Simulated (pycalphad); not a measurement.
Source of the numbers: pycalphad with the COST 507 light-alloy database (1999); pressure 1 atm. The database dates from 1999; later assessments differ in places, in temperatures and in the compounds included. Amounts are mole fractions of atoms. Diffusion is slow at the low end, where real alloys seldom reach equilibrium.

### Question
Give the equilibrium state of Ti-84.9Ta (at.%) at 2900 K.

### Answer
bcc, fraction 0.799, with 87.2 Ta at.%; liquid, fraction 0.201, with 75.6 Ta at.%.

### Question
Give the equilibrium state of Ti-84.9Ta (at.%) at 600 K.

### Answer
```
T = 600.00 K, P = 101325 Pa, N = 1 mol of atoms
G = -27382 J/mol, H = 9449 J/mol, S = 61.39 J/(mol K)  (SER reference)
chemical potentials (J/mol): Ti -21614, Ta -28408
phase             fraction      x(Ti)      x(Ta)
BCC_A2              0.9502     0.1071     0.8929
HCP_A3              0.0498     0.9884     0.0116
```

BCC_A2 is bcc; HCP_A3 is hcp.
